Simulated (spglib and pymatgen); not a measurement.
## KPrSiSe$_{4}$: a form to analyse

The cell below is in an arbitrary setting: basis, origin, orientation and order of atoms are not standard.

```cif
data_K2Pr2Se8Si2
_chemical_formula_sum 'K2 Pr2 Se8 Si2'
_space_group_name_H-M_alt 'P 1'
_space_group_IT_number 1
_cell_length_a 7.08219
_cell_length_b 9.17923
_cell_length_c 9.86690
_cell_angle_alpha 102.140
_cell_angle_beta 44.129
_cell_angle_gamma 90.000
loop_
_space_group_symop_operation_xyz
  'x, y, z'
loop_
_atom_site_label
_atom_site_type_symbol
_atom_site_fract_x
_atom_site_fract_y
_atom_site_fract_z
_atom_site_occupancy
K1 K 0.23482 0.83431 0.66819 1
K2 K 0.25956 0.70415 0.14345 1
Pr1 Pr 0.27903 0.31959 0.63454 1
Pr2 Pr 0.23647 0.21887 0.17710 1
Se1 Se 0.76453 0.03940 0.38131 1
Se2 Se 0.88658 0.60689 0.99123 1
Se3 Se 0.21551 0.49906 0.43033 1
Se4 Se 0.22206 0.05622 0.42664 1
Se5 Se 0.83500 0.19967 0.99463 1
Se6 Se 0.76370 0.48224 0.38500 1
Se7 Se 0.51262 0.33879 0.81701 1
Se8 Se 0.55740 0.93157 0.82041 1
Si1 Si 0.69276 0.44816 0.18750 1
Si2 Si 0.75612 0.09030 0.62414 1
```

Task: What is the symmetry of this crystal? Give space group, standard cell and sites.

Result: Monoclinic, point group 2, Pearson symbol mP14; the primitive cell holds 14 atoms. Sites, in one of the equivalent choices of origin:

Space group P2₁ (No. 4); a = 6.8701 Å, b = 7.0822 Å, c = 9.1792 Å, α = 90.00°, β = 107.58°, γ = 90.00°

```csv
atom,site,symmetry,x,y,z
K,2a,1,0.2376,0.2958,0.9349
Pr,2a,1,0.2713,0.3063,0.4496
Si,2a,1,0.7183,0.2730,0.3211
Se,2a,1,0.4755,0.0386,0.2702
Se,2a,1,0.9146,0.2706,0.1623
Se,2a,1,0.4792,0.0414,0.7130
Se,2a,1,0.0888,0.7224,0.4304
```

The structure is the DFT-relaxed one (GGA, GGA+U or r2SCAN) of Materials Project entry mp-13538. Analysis: spglib and pymatgen, 0.01 Å.
